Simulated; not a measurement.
## C on Ni(111): change of the work function

Aim: the work function of Ni(111) at several coverages of C (fcc site), and the dipole that each adsorbate carries.

Program: an electronic-structure code. Level of theory: plane-wave DFT, PBE, built-in PAW. Results are calculated unless marked as measured.

This is a report of a sequence of runs, with most program output left out.

**1. The structure**

The cell holds 4 atoms: 4 Ni. Cell: a = 2.489 Å, b = 2.489 Å, c = 24.097 Å, α = 90.0°, β = 90.0°, γ = 60.0°. Vacuum lies along c.

**2. The clean slab**

The bare slab comes first, as the zero from which every change is counted. The two lowest layers are held at bulk places and the upper ones relax. The dipole correction removes the false field that a one-sided slab makes across the periodic vacuum, so each face gets a flat vacuum level of its own.

input.yaml

```yaml
crystal:
  lattice:
    - [2.4890158698, 0.0, 0.0]
    - [1.2445079349, 2.1555509736, 0.0]
    - [0.0, 0.0, 24.0968188426]
  atoms:
    - { symbol: Ni, position: [0.0, 0.0, 0.3734932839], spin: 0.7 }
    - { symbol: Ni, position: [0.3333333333, 0.3333333333, 0.4578310946], spin: 0.7 }
    - { symbol: Ni, position: [0.6666666667, 0.6666666667, 0.5421689054], spin: 0.7 }
    - { symbol: Ni, position: [0.0, 0.0, 0.6265067161], spin: 0.7 }
magnetization:
  spin_polarized: true
kpoints:
  mp_grid: { grid: [12, 12, 1] }
hamiltonian:
  xc: pbe
scf:
  occupations: { method: fermi_dirac, width: 0.1 }
  convergence: { dr2_threshold: 1.0e-08 }
efield:
  axis: 3
  dipole_correction: true
  ramp_position: 0.97
  ramp_width: 0.06
relax:
  f_tol: 0.02
  max_steps: 60
  constraints: [{ sites: [0, 1] }]
output:
  write_potential: true
  write_density: true
  volumetric_format: npy
```

Command:

```console
$ dft run input.yaml --threads 4 --pin off --max-ram 16384MiB --backend cpu --events-out ev --progress --plain --runs-dir out
```

Run time: 31 s. Hardware: 4 threads of Arm Neoverse V1, shared host; peak memory 0.53 GiB.

Relaxation path:

| step | energy less that of the first step (eV) | largest force component (eV/Å) |
| --- | --- | --- |
| 1 | 0.0000 | 0.1468 |
| 2 | -0.0014 | 0.0868 |
| 3 | -0.0021 | 0.0025 |

The run keeps the 6 symmetry operations that it works with, so distortions that break them were not tested.

The atoms that moved most (Å):

| atom | dx | dy | dz | length |
| --- | --- | --- | --- | --- |
| Ni4 | 0.000 | 0.000 | -0.034 | 0.034 |
| Ni3 | 0.000 | 0.000 | -0.007 | 0.007 |

The relaxed structure:

```xyz
4
Lattice="2.4890 0.0000 0.0000 1.2445 2.1556 0.0000 0.0000 0.0000 24.0968" Properties=species:S:1:pos:R:3
Ni    0.0000    0.0000    9.0000
Ni    1.2445    0.7185   11.0323
Ni    2.4890    1.4370   13.0578
Ni    0.0000    0.0000   15.0630
```

Numbers from this step:

- energy at zero smearing: -23357.5774 eV
- total moment: 2.660 μB
- site moments: 0.6971, 0.7155, 0.7170, 0.7006 μB
- work function, upper face: 5.072 eV
- dipole along the normal: 3.00e-4 e·Å

Running mean over 2.032 Å of the planar mean; the ramp of the sawtooth is left out. The electron's electrostatic potential energy less the Fermi level by z:

z (Å), electron's electrostatic potential energy less the Fermi level (eV) and a bar from the least value:
```
      3.0        5.1 ##############################
      3.5        5.1 ##############################
      4.0        5.1 ##############################
      4.5        5.1 ##############################
      5.0        5.1 ##############################
      5.5        5.1 ##############################
      6.0        5.0 ##############################
      6.5        4.9 ##############################
      7.0        4.4 #############################
      7.5        2.2 #########################
      8.0       -3.2 ##############
      8.5       -8.4 ####
      9.0      -10.0 #
      9.5      -10.3 #
     10.0      -10.3 #
     10.5      -10.4 #
     11.0      -10.4 
     11.5      -10.4 
     12.0      -10.5 
     12.5      -10.5 
     13.0      -10.4 
     13.5      -10.5 
     14.0      -10.6 
     14.5      -10.5 
     15.0      -10.2 #
     15.5       -8.8 ####
     16.0       -4.0 #############
     16.5        1.7 ########################
     17.0        4.3 ############################
     17.5        4.9 ##############################
     18.0        5.0 ##############################
     18.5        5.1 ##############################
     19.0        5.1 ##############################
     19.5        5.1 ##############################
     20.0        5.1 ##############################
     20.5        5.1 ##############################
     21.0        5.1 ##############################
```

Site moment by atom:

| atom | site moment (μB) |
| --- | --- |
| Ni1 | 0.697 |
| Ni2 | 0.716 |
| Ni3 | 0.717 |
| Ni4 | 0.701 |

The relaxation took 3 steps and lowered the energy by 0.0021 eV; the largest force on the free atoms ends at 0.0025 eV/Å.

The work function of the upper face is 5.07 eV.

**3. The covered slab, k-mesh 4×4×1, coverage 0.111 ML**

System of this step: Ni36C (C/Ni(111)). The cell holds 37 atoms: 36 Ni and 1 C. Cell: a = 7.467 Å, b = 7.467 Å, c = 25.539 Å, α = 90.0°, β = 90.0°, γ = 60.0°. Vacuum lies along c.

The clean slab as it ended is repeated in the plane and the adsorbate is set on one face; the cell's size fixes the coverage, and the k-mesh shrinks with it to keep the sampling density about even. Adsorbate and upper layers relax, since the dipole depends on the height.

input.yaml

```yaml
crystal:
  lattice:
    - [7.4670476093, 0.0, 0.0]
    - [3.7335238046, 6.4666529209, 0.0]
    - [0.0, 0.0, 25.5389517795]
  atoms:
    - { symbol: Ni, position: [0.0, 0.0, 0.3524028738], spin: 0.7 }
    - { symbol: Ni, position: [0.1111111111, 0.1111111111, 0.4319782989], spin: 0.72 }
    - { symbol: Ni, position: [0.2222222222, 0.2222222222, 0.5112890844], spin: 0.72 }
    - { symbol: Ni, position: [0.0, 0.0, 0.5898036209], spin: 0.7 }
    - { symbol: Ni, position: [0.0, 0.3333333333, 0.3524028738], spin: 0.7 }
    - { symbol: Ni, position: [0.1111111111, 0.4444444444, 0.4319782989], spin: 0.72 }
    - { symbol: Ni, position: [0.2222222222, 0.5555555556, 0.5112890844], spin: 0.72 }
    - { symbol: Ni, position: [0.0, 0.3333333333, 0.5898036209], spin: 0.7 }
[... 25 atom lines left out ...]
    - { symbol: Ni, position: [0.7777777778, 0.7777777778, 0.4319782989], spin: 0.72 }
    - { symbol: Ni, position: [0.8888888889, 0.8888888889, 0.5112890844], spin: 0.72 }
    - { symbol: Ni, position: [0.6666666667, 0.6666666667, 0.5898036209], spin: 0.7 }
    - { symbol: C, position: [0.1111111111, 0.1111111111, 0.6475971262] }
magnetization:
  spin_polarized: true
kpoints:
  mp_grid: { grid: [4, 4, 1] }
hamiltonian:
  xc: pbe
scf:
  occupations: { method: fermi_dirac, width: 0.1 }
  convergence: { dr2_threshold: 1.0e-08 }
efield:
  axis: 3
  dipole_correction: true
  ramp_position: 0.97
  ramp_width: 0.06
relax:
  f_tol: 0.02
  max_steps: 60
  constraints:
    - { sites: [0, 1, 4, 5, 8, 9, 12, 13, 16, 17, 20, 21, 24, 25, 28, 29, 32, 33] }
output:
  write_potential: true
  write_density: true
  volumetric_format: npy
```

The job ended after 36 min (4 threads; peak memory 9.7 GiB).

Relaxation path:

| step | energy less that of the first step (eV) | largest force component (eV/Å) |
| --- | --- | --- |
| 1 | 0.0000 | 4.3073 |
| 2 | -0.6556 | 3.4181 |
| 3 | -0.9951 | 2.1934 |
| 4 | -1.1776 | 1.1966 |
| 5 | -1.2908 | 0.1169 |
| 6 | -1.2938 | 0.0757 |
| 7 | -1.2945 | 0.0011 |

Forces are held to the 6 operations that the run works with; a distortion that breaks them can't arise in this run.

The atoms that moved most (Å):

| atom | dx | dy | dz | length |
| --- | --- | --- | --- | --- |
| C37 | 0.000 | 0.000 | -0.419 | 0.419 |
| Ni16 | 0.038 | -0.022 | 0.102 | 0.111 |
| Ni4 | -0.038 | -0.022 | 0.102 | 0.111 |
| Ni8 | 0.000 | 0.044 | 0.102 | 0.111 |
| Ni24 | 0.000 | -0.030 | -0.007 | 0.031 |
| Ni32 | -0.026 | 0.015 | -0.007 | 0.031 |
| Ni20 | 0.026 | 0.015 | -0.007 | 0.031 |
| Ni28 | 0.000 | -0.002 | -0.008 | 0.008 |

Final coordinates:

```xyz
37
Lattice="7.4670 0.0000 0.0000 3.7335 6.4667 0.0000 0.0000 0.0000 25.5390" Properties=species:S:1:pos:R:3
Ni    0.0000    0.0000    9.0000
Ni    1.2445    0.7185   11.0323
Ni    2.4864    1.4355   13.0551
Ni   -0.0378   -0.0218   15.1645
Ni    1.2445    2.1556    9.0000
Ni    2.4890    2.8741   11.0323
Ni    3.7298    3.5947   13.0551
Ni    1.2445    2.1992   15.1645
Ni    2.4890    4.3111    9.0000
Ni    3.7335    5.0296   11.0323
Ni    4.9780    5.7512   13.0551
Ni    2.4877    4.3119   15.0548
Ni    2.4890    0.0000    9.0000
Ni    3.7335    0.7185   11.0323
Ni    4.9780    1.4327   13.0551
Ni    2.5268   -0.0218   15.1645
Ni    3.7335    2.1556    9.0000
Ni    4.9780    2.8741   11.0323
Ni    6.2263    3.5947   13.0551
Ni    3.7594    2.1705   15.0559
Ni    4.9780    4.3111    9.0000
Ni    6.2225    5.0296   11.0323
Ni    7.4635    5.7502   13.0594
Ni    4.9780    4.2813   15.0559
Ni    4.9780    0.0000    9.0000
Ni    6.2225    0.7185   11.0323
Ni    7.4697    1.4355   13.0551
Ni    4.9780   -0.0016   15.0548
Ni    6.2225    2.1556    9.0000
Ni    7.4670    2.8741   11.0323
Ni    8.7116    3.5884   13.0594
Ni    6.1967    2.1705   15.0559
Ni    7.4670    4.3111    9.0000
Ni    8.7116    5.0296   11.0323
Ni    9.9597    5.7502   13.0594
Ni    7.4684    4.3119   15.0548
C     1.2445    0.7185   16.1197
```

Numbers from this step:

| Quantity | Value |
| --- | --- |
| energy at zero smearing | -210468.0859 eV |
| total moment | 21.97 μB |
| work function, upper face | 5.338 eV |
| work function, lower face | 5.081 eV |
| dipole along the normal | -0.06862 e·Å |
| step between the vacuum levels | 0.2571 eV |

Running mean over 2.032 Å of the planar mean; the ramp of the sawtooth is left out. Table of electron's electrostatic potential energy less the Fermi level by z:

z (Å), electron's electrostatic potential energy less the Fermi level (eV) and a bar from the least value:
```
      3.0        5.1 ##############################
      3.5        5.1 ##############################
      4.0        5.1 ##############################
      4.5        5.1 ##############################
      5.0        5.1 ##############################
      5.5        5.1 #############################
      6.0        5.0 #############################
      6.5        4.9 #############################
      7.0        4.4 ############################
      7.5        2.3 ########################
      8.0       -3.2 ##############
      8.5       -8.4 ####
      9.0      -10.0 #
      9.5      -10.3 
     10.0      -10.3 
     10.5      -10.3 
     11.0      -10.4 
     11.5      -10.4 
     12.0      -10.5 
     12.5      -10.4 
     13.0      -10.4 
     13.5      -10.4 
     14.0      -10.3 
     14.5      -10.3 
     15.0      -10.4 
     15.5       -9.6 ##
     16.0       -5.0 ##########
     16.5        0.8 #####################
     17.0        3.8 ###########################
     17.5        4.9 #############################
     18.0        5.2 ##############################
     18.5        5.3 ##############################
     19.0        5.3 ##############################
     19.5        5.3 ##############################
     20.0        5.3 ##############################
     20.5        5.3 ##############################
     21.0        5.3 ##############################
     21.5        5.3 ##############################
     22.0        5.3 ##############################
     22.5        5.3 ##############################
```

Site moment by element, in μB:

| element | atoms | mean | spread (r.m.s.) | least | largest |
| --- | --- | --- | --- | --- | --- |
| Ni | 36 | 0.650 | 0.141 | 0.187 | 0.716 |
| C | 1 | -0.022 | 0.000 | -0.022 | -0.022 |

The atoms farthest from the mean of their element:

| atom | x, y, z (Å) | site moment (μB) |
| --- | --- | --- |
| Ni4 | -0.04, -0.02, 15.16 | 0.187 |
| Ni16 | 2.53, -0.02, 15.16 | 0.187 |
| Ni8 | 1.24, 2.20, 15.16 | 0.187 |
| Ni2 | 1.24, 0.72, 11.03 | 0.716 |
| Ni14 | 3.73, 0.72, 11.03 | 0.713 |
| Ni10 | 3.73, 5.03, 11.03 | 0.713 |
| Ni6 | 2.49, 2.87, 11.03 | 0.713 |
| Ni30 | 7.47, 2.87, 11.03 | 0.713 |

The relaxation took 7 steps and lowered the energy by 1.3 eV; the largest force on the free atoms ends at 0.0011 eV/Å.

The covered face has 5.34 eV, +0.27 eV against the clean one; the bare back face has moved by -0.00 eV, a measure of how thin the slab is.

[end of part 1 of 2]

[Logs are printed without paths, hosts, clocks, repeated set-up lines and the standing remarks that a program may print on its own settings, such as how far it seeks lower states.]

[Hosts, paths, dates, database ids (printed as entryN), source tags and the programs' standing remarks are cut or masked in the printed files.]

[Maps of the electrostatic potential energy from the program leave out the sawtooth potential of an applied field or a dipole correction, so their vacuum need not be flat; planar profiles and work functions include it.]
